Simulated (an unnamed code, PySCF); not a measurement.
Reaction (SMILES): [F][Al][F] -> [F][Al] + F atom (the Al-F bond at the site shown breaks; other sites are not compared here)
Geometries: B3LYP-D3(BJ)/def2-TZVP minima from the unnamed code.

Quantity: bond dissociation energy (enthalpy at 298 K, with B3LYP-D3(BJ) rigid-rotor harmonic-oscillator terms from PySCF), in kcal/mol. Valence correlation only, unless marked. Open shells are spin-unrestricted. Spin-orbit coupling is left out. Non-relativistic. CBS(X,Y): correlation extrapolated as X^-3; Hartree-Fock from the larger set.

| level | program | bond dissociation energy (kcal/mol) |
|---|---|---|
| BLYP-D4/def2-TZVPD | unnamed code + dftd4 | 105.6 |

**Question.** Predict the CCSD(T)/CBS(cc-pV(T+d)Z,cc-pV(Q+d)Z) result (unnamed code).

**Answer.** 108.4 kcal/mol, so BLYP-D4/def2-TZVPD differs from it by -2.8 kcal/mol.
